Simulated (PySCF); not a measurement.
Isomers of C2H5NO. Gas-phase values, no solvent. One relaxed conformer stands for each flexible species; it need not be the lowest. Strings in code marks are SMILES.

Quantity: electronic energy of isomers of C2H5NO relative to `CC(N)=O`, in eV.

A: `CNC=O` (C–N–C–O torsion 0°)
B: `[H]/N=C(\C)O` (N–C–O–H torsion 0°)
C: `C1NCO1`
D: `C=NCO` (C–N–C–O torsion -130°, N–C–O–H torsion -47°)
E: `[H]/N=C\CO` (N–C–C–O torsion -4°, C–C–O–H torsion -74°)
F: `C=C(N)O`

Q: Order them by electronic energy of isomers of C2H5NO relative to `CC(N)=O` (lowest first) at the level B3LYP/3-21G // B3LYP-D3(BJ)/def2-TZVP (PySCF).

A: A (0.357 eV), B (0.85 eV), F (1.41 eV), E (1.83 eV), D (1.98 eV), C (2.60 eV)
